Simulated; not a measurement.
## Hot Ge (diamond structure), 1728 atoms: energy against temperature

All values below come from PBE, support functions at accuracy medium on the grid of 370 eV (norm-conserving potentials).

Single frames of 1728 atoms drawn from molecular dynamics with an empirical interatomic potential, not with PBE, and scaled to the PBE lattice parameter; each solved once with support functions at the zone centre, smearing at the temperature, classical nuclei, no spin, no spin-orbit coupling. Energies hold the electrons' smearing term. All 6 runs at hand. Second frames and liquids are not counted.

| T (K) | energy over the static crystal (meV/atom) | fit | residual |
|---|---|---|---|
| 100 | 8.5 | 8.4 | 0.1 |
| 300 | 26.3 | 25.3 | 1.0 |
| 500 | 41.7 | 42.2 | -0.5 |
| 900 | 74.8 | 76.0 | -1.2 |
| 1100 | 93.8 | 92.9 | 0.9 |

Least squares on these 5 rows with b·T gives b = 0.08443; the standard error (residuals over rows less coefficients) is 0.93 meV/atom. It is the least of the forms tried; the others: b·T + c·T², 1.06 meV/atom. In units of (3/2)k_B, b is 0.65; it would be 1 for harmonic frames drawn from PBE's own surface.

**Question.** One run of the series is withheld: T (K) 700. What does the fit predict for it, and what does the run give?

**Answer.** The fit gives 59.1 meV/atom; the run gives 58.3 meV/atom. The fit is high by 0.8 meV/atom, within twice its standard error.
